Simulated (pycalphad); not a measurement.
Computed with pycalphad from the COST 507 light-alloy database (1999), at 1 atm. The database dates from 1999; later assessments differ in places, in temperatures and in the compounds included. Amounts are mole fractions of atoms.

Problem. Give the equilibrium state of Mg-5.89Zn-0.47Cu (at.%) at 590 K.

Solution. 
```
T = 590.00 K, P = 101325 Pa, N = 1 mol of atoms
G = -23749 J/mol, H = 6788 J/mol, S = 51.76 J/(mol K)  (SER reference)
chemical potentials (J/mol): Mg -22253, Zn -43949, Cu -68669
phase             fraction      x(Mg)      x(Zn)      x(Cu)
HCP_A3              0.9145     0.9791     0.0209   1.27e-06
MGZN                0.0855     0.4800     0.4651     0.0549
```

Problem. Give the equilibrium state of Mg-5.89Zn-0.47Cu (at.%) at 750 K.

Solution. 
```
T = 750.00 K, P = 101325 Pa, N = 1 mol of atoms
G = -32823 J/mol, H = 13403 J/mol, S = 61.63 J/(mol K)  (SER reference)
chemical potentials (J/mol): Mg -30929, Zn -59521, Cu -75599
phase             fraction      x(Mg)      x(Zn)      x(Cu)
HCP_A3              0.7263     0.9841     0.0158   3.12e-05
LIQUID              0.2737     0.8098     0.1732     0.0171
```

Database names, with the compositions (at.%) that they take in these runs: MGZN: Mg 48 Zn 46-48 Cu 4-6. HCP_A3 is hcp.
